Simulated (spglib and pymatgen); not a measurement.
Hf3As2 in Pnma

Space group Pnma (No. 62); a = 10.4907 Å, b = 3.6603 Å, c = 10.0461 Å, α = 90.00°, β = 90.00°, γ = 90.00°

```json
[
 {"atom": "Hf", "site": "4c", "symmetry": ".m.", "x": "0.0437", "y": "0.2500", "z": "0.8745"},
 {"atom": "Hf", "site": "4c", "symmetry": ".m.", "x": "0.1273", "y": "0.7500", "z": "0.4307"},
 {"atom": "Hf", "site": "4c", "symmetry": ".m.", "x": "0.2128", "y": "0.2500", "z": "0.2038"},
 {"atom": "As", "site": "4c", "symmetry": ".m.", "x": "0.4682", "y": "0.2500", "z": "0.1764"},
 {"atom": "As", "site": "4c", "symmetry": ".m.", "x": "0.3061", "y": "0.2500", "z": "0.4987"}
]
```

Task: List all atoms of the conventional cell.

Result: 20 atoms, in fractional coordinates:

| atom | x | y | z |
|---|---|---|---|
| Hf | 0.0437 | 0.2500 | 0.8745 |
| Hf | 0.4563 | 0.7500 | 0.3745 |
| Hf | 0.5437 | 0.2500 | 0.6255 |
| Hf | 0.9563 | 0.7500 | 0.1255 |
| Hf | 0.1273 | 0.7500 | 0.4307 |
| Hf | 0.3727 | 0.2500 | 0.9307 |
| Hf | 0.6273 | 0.7500 | 0.0693 |
| Hf | 0.8727 | 0.2500 | 0.5693 |
| Hf | 0.2128 | 0.2500 | 0.2038 |
| Hf | 0.2872 | 0.7500 | 0.7038 |
| Hf | 0.7128 | 0.2500 | 0.2962 |
| Hf | 0.7872 | 0.7500 | 0.7962 |
| As | 0.0318 | 0.7500 | 0.6764 |
| As | 0.4682 | 0.2500 | 0.1764 |
| As | 0.5318 | 0.7500 | 0.8236 |
| As | 0.9682 | 0.2500 | 0.3236 |
| As | 0.1939 | 0.7500 | 0.9987 |
| As | 0.3061 | 0.2500 | 0.4987 |
| As | 0.6939 | 0.7500 | 0.5013 |
| As | 0.8061 | 0.2500 | 0.0013 |

The structure is the DFT-relaxed one (GGA, GGA+U or r2SCAN) of Materials Project entry mp-1190267. By spglib and pymatgen, symprec 0.01 Å.
